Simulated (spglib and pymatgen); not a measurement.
```cif
data_Ga16Lu4Ni4
_chemical_formula_sum 'Lu4 Ga16 Ni4'
_space_group_name_H-M_alt 'Cmcm'
_space_group_IT_number 63
_space_group_name_Hall '-C 2c 2'
_cell_length_a 4.08263
_cell_length_b 15.02800
_cell_length_c 6.61475
_cell_angle_alpha 90.000
_cell_angle_beta 90.000
_cell_angle_gamma 90.000
loop_
_space_group_symop_operation_xyz
  'x, y, z'
  '-x, -y, -z'
  '-x, -y, z+1/2'
  'x, y, -z+1/2'
  'x, -y, -z'
  '-x, y, z'
  '-x, y, -z+1/2'
  'x, -y, z+1/2'
  'x+1/2, y+1/2, z'
  '-x+1/2, -y+1/2, -z'
  '-x+1/2, -y+1/2, z+1/2'
  'x+1/2, y+1/2, -z+1/2'
  'x+1/2, -y+1/2, -z'
  '-x+1/2, y+1/2, z'
  '-x+1/2, y+1/2, -z+1/2'
  'x+1/2, -y+1/2, z+1/2'
loop_
_atom_site_label
_atom_site_type_symbol
_atom_site_symmetry_multiplicity
_atom_site_Wyckoff_symbol
_atom_site_fract_x
_atom_site_fract_y
_atom_site_fract_z
_atom_site_occupancy
Lu1 Lu 4 c 0.00000 0.12061 0.25000 1
Ga1 Ga 4 b 0.00000 0.50000 0.00000 1
Ga2 Ga 4 c 0.00000 0.06996 0.75000 1
Ga3 Ga 8 f 0.00000 0.31571 0.05129 1
Ni1 Ni 4 c 0.00000 0.22659 0.75000 1
```

### Question
List the strongest reflections for Co Kα radiation (λ = 1.79026 Å).

### Answer
Simulated powder pattern, Co Kα, λ = 1.79026 Å (kinematic, ideal powder, no thermal factors, no anomalous dispersion; the 30 strongest lines at most, above 1 %, up to 2θ = 90°):

```json
[
 {"2θ (°)": "20.77", "I/Imax (%)": "10", "hkl": "(021)"},
 {"2θ (°)": "26.26", "I/Imax (%)": "7.4", "hkl": "(110)"},
 {"2θ (°)": "30.67", "I/Imax (%)": "9.1", "hkl": "(111)"},
 {"2θ (°)": "31.41", "I/Imax (%)": "7.4", "hkl": "(002)"},
 {"2θ (°)": "36.55", "I/Imax (%)": "15", "hkl": "(131)"},
 {"2θ (°)": "41.39", "I/Imax (%)": "100", "hkl": "(112)"},
 {"2θ (°)": "42.27", "I/Imax (%)": "18", "hkl": "(042)"},
 {"2θ (°)": "43.41", "I/Imax (%)": "49", "hkl": "(150)"},
 {"2θ (°)": "44.93", "I/Imax (%)": "32", "hkl": "(061)"},
 {"2θ (°)": "46.09", "I/Imax (%)": "18", "hkl": "(132)"},
 {"2θ (°)": "46.38", "I/Imax (%)": "39", "hkl": "(151)"},
 {"2θ (°)": "50.06", "I/Imax (%)": "10", "hkl": "(023)"},
 {"2θ (°)": "52.02", "I/Imax (%)": "36", "hkl": "(200)"},
 {"2θ (°)": "53.27", "I/Imax (%)": "21", "hkl": "(062)"},
 {"2θ (°)": "59.31", "I/Imax (%)": "9.0", "hkl": "(133)"},
 {"2θ (°)": "65.49", "I/Imax (%)": "4.5", "hkl": "(063)"},
 {"2θ (°)": "65.54", "I/Imax (%)": "12", "hkl": "(004)"},
 {"2θ (°)": "66.62", "I/Imax (%)": "6.0", "hkl": "(153)"},
 {"2θ (°)": "69.18", "I/Imax (%)": "9.0", "hkl": "(242)"},
 {"2θ (°)": "71.13", "I/Imax (%)": "17", "hkl": "(261)"},
 {"2θ (°)": "75.08", "I/Imax (%)": "6.5", "hkl": "(223)"},
 {"2θ (°)": "75.29", "I/Imax (%)": "4.4", "hkl": "(134)"},
 {"2θ (°)": "76.91", "I/Imax (%)": "9.2", "hkl": "(173)"},
 {"2θ (°)": "77.67", "I/Imax (%)": "14", "hkl": "(262)"},
 {"2θ (°)": "79.48", "I/Imax (%)": "4.6", "hkl": "(192)"},
 {"2θ (°)": "81.93", "I/Imax (%)": "8.9", "hkl": "(154)"},
 {"2θ (°)": "87.41", "I/Imax (%)": "7.4", "hkl": "(1 11 0)"},
 {"2θ (°)": "88.26", "I/Imax (%)": "4.3", "hkl": "(263)"},
 {"2θ (°)": "88.31", "I/Imax (%)": "11", "hkl": "(204)"},
 {"2θ (°)": "89.50", "I/Imax (%)": "6.6", "hkl": "(1 11 1)"}
]
```

Coordinates from mp-1103114 of the Materials Project (computed, not measured). By spglib and pymatgen, symprec 0.01 Å.
